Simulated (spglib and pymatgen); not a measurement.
Zn3CuP2O9 in C2/m

Space group C2/m (No. 12); a = 9.9163 Å, b = 8.1218 Å, c = 9.9101 Å, α = γ = 90.00°, β = 119.75°

| atom | site | symmetry | x | y | z |
|---|---|---|---|---|---|
| Zn | 8j | 1 | 0.4907 | 0.1961 | 0.1676 |
| Zn | 4i | m | 0.1558 | 0.0000 | 0.1123 |
| Cu | 4h | 2 | 0.5000 | 0.3093 | 0.5000 |
| P | 4i | m | 0.2972 | 0.0000 | 0.4993 |
| P | 4i | m | 0.2612 | 0.5000 | 0.1429 |
| O | 4g | 2 | 0.0000 | 0.1777 | 0.0000 |
| O | 4i | m | 0.2630 | 0.0000 | 0.3321 |
| O | 8j | 1 | 0.1029 | 0.3436 | 0.4158 |
| O | 4i | m | 0.1433 | 0.0000 | 0.5089 |
| O | 4i | m | 0.1207 | 0.5000 | 0.1705 |
| O | 8j | 1 | 0.3553 | 0.3419 | 0.2107 |
| O | 4i | m | 0.3119 | 0.0000 | 0.0421 |

**Question.** Do the factor-group analysis of the Γ-point phonons.

**Answer.** Point group 2/m, 30 atoms in the primitive cell, 90 modes. Γ = 25Ag + 20Bg + 18Au + 27Bu. Acoustic: Au + 2Bu. IR active: 17Au + 25Bu. Raman active: 25Ag + 20Bg. Silent: none. (Labels as in phonopy's character tables, standard setting.)

Coordinates from mp-1194491 of the Materials Project (computed, not measured). (spglib and pymatgen; tolerance 0.01 Å.)
